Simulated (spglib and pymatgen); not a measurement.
Space group I4mm (No. 107); a = b = 4.238 Å, c = 10.620 Å, α = β = γ = 90.00°

```tsv
atom	site	symmetry	x	y	z
Pr	2a	4mm	0.0000	0.0000	0.9994
Al	2a	4mm	0.0000	0.0000	0.4068
Al	4b	2mm.	0.0000	0.5000	0.2487
Cu	2a	4mm	0.0000	0.0000	0.6325
```

In the conventional cell, repeated periodically, the Al atom at (0.0000, 0.0000, 0.4068) of the first cell is removed; no atom relaxes.

**Question.** What space group results, and how do the sites split?

**Answer.** Tetragonal, point group 4mm (order 8, from 8), Pearson symbol tP9. (No energy is implied.) Sites in one of the equivalent settings:

Space group P4mm (No. 99); a = b = 4.238 Å, c = 10.620 Å, α = β = γ = 90.00°

| atom | site | symmetry | x | y | z |
|---|---|---|---|---|---|
| Pr | 1b | 4mm | 0.5000 | 0.5000 | 0.4994 |
| Al | 2c | 2mm. | 0.0000 | 0.5000 | 0.2487 |
| Cu | 1b | 4mm | 0.5000 | 0.5000 | 0.1325 |
| Pr | 1a | 4mm | 0.0000 | 0.0000 | 0.9994 |
| Al | 1b | 4mm | 0.5000 | 0.5000 | 0.9068 |
| Al | 2c | 2mm. | 0.0000 | 0.5000 | 0.7487 |
| Cu | 1a | 4mm | 0.0000 | 0.0000 | 0.6325 |

Coordinates from mp-1069825 of the Materials Project (computed, not measured). (spglib and pymatgen; tolerance 0.01 Å.)
